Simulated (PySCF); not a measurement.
Gas-phase reaction: Al2H6 + 2 C3H6 (propylene) ⇌ 2 Al(CH3)3

Computed with PySCF and rigid-rotor harmonic-oscillator thermochemistry at 1 bar. † marks an energy on the PBE0/def2-TZVP geometry and frequencies; other levels use their own. CCSD(T) freezes the core. 6-31G* has spherical d functions here. All species are closed-shell singlets. B3LYP is the form with VWN-RPA correlation. Methyl groups turn as free rotors in Al(CH3)3. Al2H6: computed as isolated molecules; such fragments, hydroxides, amides, oligomers or adducts are transient or little studied in the gas. CCSD(T) isn't extrapolated to the basis-set limit. The harmonic model lacks anharmonicity and excited electronic states, which grow with temperature; levels with a mode under 35 cm⁻¹ are left out. Internal rotation in C3H6 (propylene) is treated as a harmonic vibration of one conformer, which makes the entropy rough.

ΔH° and ΔS° at 298 K: B3LYP/6-31G* -243 kJ, -110 J/K; BLYP/def2-TZVP† -239 kJ, -108 J/K; CCSD(T)/def2-SVP† -212 kJ, -108 J/K.

Question: With the heat capacities included, give log10 K (1 bar) at 600, 800, 1000, 1800, 2000 K from B3LYP/6-31G*, BLYP/def2-TZVP†, CCSD(T)/def2-SVP†.

Answer: 
```tsv
T (K)	B3LYP/6-31G*	BLYP/def2-TZVP†	CCSD(T)/def2-SVP†
600	15.4	15.2	12.9
800	10.1	10.0	8.3
1000	6.9	6.9	5.5
1800	1.0	1.1	0.3
2000	0.2	0.4	-0.4
```
